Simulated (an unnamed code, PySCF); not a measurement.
Gas-phase reaction in SMILES: C#C (C2H2) → [C][CH2]
Geometries: B3LYP-D3(BJ)/def2-TZVP minima from the unnamed code. Unstable Hartree-Fock reference: [C][CH2].

Property: isomerisation energy (0 K, with B3LYP-D3(BJ) harmonic zero-point energies from PySCF), in kJ/mol. Valence correlation only, unless marked. Spin-orbit coupling is left out. Non-relativistic. CBS marks a two-point X^-3 extrapolation of the correlation energy; Hartree-Fock from the larger set.

```csv
level,program,isomerisation energy (kJ/mol)
HF/def2-SVPD,unnamed code,140.4
HF/def2-TZVPD,PySCF,138.3
PBE-D3(BJ)/def2-TZVPD,unnamed code + dftd3,179.2
revPBE-D4/def2-TZVPD,unnamed code + dftd4,173.1
B3LYP-D3(BJ)/def2-TZVPD,unnamed code + dftd3,171.5
PBE0/6-31G*,unnamed code,170.2
r2SCAN0/def2-TZVPD,unnamed code,176.2
PW6B95-D4/def2-TZVPD,PySCF + dftd4,175.9
RI-MP2/def2-QZVPP,unnamed code,211.5
SCS-MP2/def2-QZVPP,unnamed code,198.9
CCSD/6-31G,unnamed code,190.9
CCSD/def2-SVP,unnamed code,174.2
CCSD/aug-cc-pVTZ,unnamed code,170.3
CCSD(T)/def2-QZVPPD,unnamed code,179.0
"CCSD(T)/CBS(aug-cc-pVTZ,aug-cc-pVQZ)",unnamed code,180.6
```
